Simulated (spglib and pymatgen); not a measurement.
Simulated powder pattern, Cu Kα1, λ = 1.54056 Å (kinematic, ideal powder, no thermal factors, no anomalous dispersion; the 14 strongest lines at most, above 1 %, up to 2θ = 90°):

| 2θ (°) | I/Imax (%) |
|---|---|
| 32.34 | 100 |
| 37.52 | 7.8 |
| 42.14 | 59 |
| 50.35 | 32 |
| 54.10 | 2.3 |
| 61.12 | 27 |
| 64.45 | 17 |
| 67.69 | 5.1 |
| 70.86 | 24 |
| 77.03 | 5.7 |
| 80.05 | 1.6 |
| 88.99 | 24 |

Task: To which candidate does the pattern belong?
(A) ZrO2, Fm-3m (No. 225), a = b = c = 5.0902 Å, α = β = γ = 90.00°
(B) Zr5Ga4, P6₃/mcm (No. 193), a = b = 8.3759 Å, c = 5.7552 Å, α = β = 90.00°, γ = 120.00°
(C) Zr3N4, I-43d (No. 220), a = b = c = 6.7752 Å, α = β = γ = 90.00°
(D) BN, R3m, hexagonal axes (No. 160), a = b = 2.5022 Å, c = 10.1188 Å, α = β = 90.00°, γ = 120.00°

Result: C, Zr3N4, I-43d (No. 220), a = b = c = 6.7752 Å, α = β = γ = 90.00°

Other candidates: BN, DFT-relaxed, Materials Project mp-13150; ZrO2, DFT-relaxed, Materials Project mp-1565; Zr5Ga4, DFT-relaxed, Materials Project mp-1188336.

Structure: Materials Project mp-11661, relaxed with DFT. (spglib and pymatgen; tolerance 0.01 Å.)
